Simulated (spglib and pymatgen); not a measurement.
This cell was written in a non-standard basis with a shifted origin.

```cif
data_Ca2Ho2Mo4O12
_chemical_formula_sum 'Ca2 Ho2 Mo4 O12'
_space_group_name_H-M_alt 'P 1'
_space_group_IT_number 1
_cell_length_a 5.47917
_cell_length_b 13.51562
_cell_length_c 7.97263
_cell_angle_alpha 56.419
_cell_angle_beta 46.587
_cell_angle_gamma 36.406
loop_
_space_group_symop_operation_xyz
  'x, y, z'
loop_
_atom_site_label
_atom_site_type_symbol
_atom_site_fract_x
_atom_site_fract_y
_atom_site_fract_z
_atom_site_occupancy
Ca1 Ca 0.34223 0.99698 0.61345 1
Ca2 Ca 0.23323 0.49698 0.22245 1
Ho1 Ho 0.31333 0.99878 0.10275 1
Ho2 Ho 0.18293 0.49878 0.73315 1
Mo1 Mo 0.27103 0.24778 0.16985 1
Mo2 Mo 0.27013 0.74728 0.17075 1
Mo3 Mo 0.27573 0.24728 0.66515 1
Mo4 Mo 0.27483 0.74778 0.66605 1
O1 O 0.30623 0.68428 0.96855 1
O2 O 0.81693 0.00188 0.73025 1
O3 O 0.94153 0.50188 0.10565 1
O4 O 0.62453 0.81368 0.87805 1
O5 O 0.90743 0.18428 0.86735 1
O6 O 0.04473 0.31368 0.95785 1
O7 O 0.53333 0.18548 0.35835 1
O8 O 0.70003 0.49288 0.61635 1
O9 O 0.63703 0.31268 0.48345 1
O10 O 0.91413 0.68548 0.47755 1
O11 O 0.59683 0.99288 0.21955 1
O12 O 0.26803 0.81268 0.35245 1
```

Question: Find the space group, the conventional cell and the occupied Wyckoff positions.

Answer: Monoclinic, point group m, Pearson symbol mP20; the primitive cell holds 20 atoms. Sites, in one of the equivalent choices of origin:

Space group Pc (No. 7); a = 5.4792 Å, b = 5.7915 Å, c = 9.6691 Å, α = 90.00°, β = 123.94°, γ = 90.00°

```
atom  site  symmetry       x       y       z
----  ----  --------  ------  ------  ------
Ca      2a         1  0.2635  0.3045  0.2508
Ho      2a         1  0.7257  0.1848  0.7490
Mo      2a         1  0.9995  0.7481  0.0000
Mo      2a         1  0.4990  0.2528  0.0005
O       2a         1  0.1201  0.6984  0.2549
O       2a         1  0.7440  0.5655  0.4351
O       2a         1  0.3880  0.5596  0.0623
O       2a         1  0.6271  0.0399  0.4341
O       2a         1  0.2699  0.0506  0.0635
O       2a         1  0.8599  0.1877  0.2459
```

Coordinates from mp-1041241 of the Materials Project (computed, not measured). (spglib and pymatgen; tolerance 0.01 Å.)
